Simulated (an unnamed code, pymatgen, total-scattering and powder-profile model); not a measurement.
**Polymorphs of K₃Al by powder diffraction**

Simulated with pymatgen: kinematic powder X-ray diffraction, neutral independent atoms without anomalous dispersion, Lorentz-polarisation factor of an unpolarised beam without monochromator; no thermal factor.

Reference patterns for Cu Kα1 X-rays, λ = 1.54056 Å (the strongest 22 lines at most, each phase's strongest in the range = 100):

A. K3Al: Fm-3m, a = 9.062 Å, 16 atoms in the cell, 1.29 g/cm³.

| 2θ (°) | d (Å) | I | hkl |
| --- | --- | --- | --- |
| 16.93 | 5.2318 | 1.9 | 111 |
| 19.58 | 4.5308 | 1.0 | 200 |
| 27.82 | 3.2038 | 100.0 | 220 |
| 32.75 | 2.7322 | 1.1 | 311 |
| 39.76 | 2.2654 | 17.5 | 400 |
| 49.22 | 1.8497 | 35.2 | 422 |

B. K3Al: Pm-3m, a = 5.760 Å, 4 atoms in the cell, 1.25 g/cm³.

d 5.760 Å (2.4, 100), d 4.073 Å (2.2, 110), d 3.326 Å (100, 111), d 2.880 Å (50, 200), d 2.576 Å (1.2, 210), d 2.037 Å (33, 220), d 1.737 Å (38, 311)

C. K3Al: P6_3/mmc, a = 8.262 Å, c = 6.518 Å, 8 atoms in the cell, 1.24 g/cm³.

d 4.818 Å (6.6, 101), d 3.577 Å (24, 200), d 3.259 Å (26, 002), d 3.136 Å (100, 201), d 2.704 Å (3.3, 210), d 2.409 Å (15, 202), d 2.240 Å (3.3, 301), d 2.081 Å (2.7, 212), d 2.065 Å (17, 220), d 1.857 Å (19, 203), d 1.789 Å (2.4, 400), d 1.744 Å (19, 222), d 1.725 Å (13, 401)

All phases are invented structures, not known compounds.

Simulated profile: kinematic lines, pseudo-Voigt shape with a Gaussian part from the instrument and a Lorentzian part 0.9λ/(D cos θ) + 4ε tan θ from the sample; no absorption or asymmetry.

The scan: Cu Kα1 X-rays, λ = 1.5406 Å; 5° to 50° in steps of 0.01°; instrument width H² = U tan²θ + V tan θ + W with U = 0.014, V = -0.00539, W = 0.00449 deg²; strongest peak 100000 counts, Poisson noise, background 0.5 % of it at low angle. Picked peaks:

```csv
2θ (°),height
18.401,6.9
21.492,1.0
24.870,24.7
27.344,28.2
28.437,100.0
33.094,3.4
37.294,14.3
40.239,3.2
43.791,15.5
49.018,16.1
```

Q: Which form is this?

C (K3Al, P6_3/mmc): its lines 101 (d = 4.818 Å) at 18.40°, 200 (d = 3.577 Å) at 24.87°, 201 (d = 3.136 Å) at 28.44° and 202 (d = 2.409 Å) at 37.29° stand free of the others.

The sample is form C alone (crystallites of 25 nm).

Measured cost of this study's runs, whether or not they are used above (K3Al), all on 4 threads of AMD EPYC 9B45 (Zen 5), shared host:

| program | run | level | atoms | k-mesh | cutoff | runs | wall time |
| --- | --- | --- | --- | --- | --- | --- | --- |
| pymatgen | X-ray powder pattern | – | – | – | – | 3 | 0.78 to 0.97 s each |
| unnamed code | cell relaxation | PBE | 4 | 5×5×5 | 420 eV | 2 | 0.93 to 0.98 s each |
| unnamed code | cell relaxation | PBE | 8 | 4×4×4 | 420 eV | 1 | 4.6 s |

[Logs are printed without paths, hosts, clocks, repeated set-up lines and the standing remarks that a program may print on its own settings, such as how far it seeks lower states.]

[A formula made up here can match a known compound.]
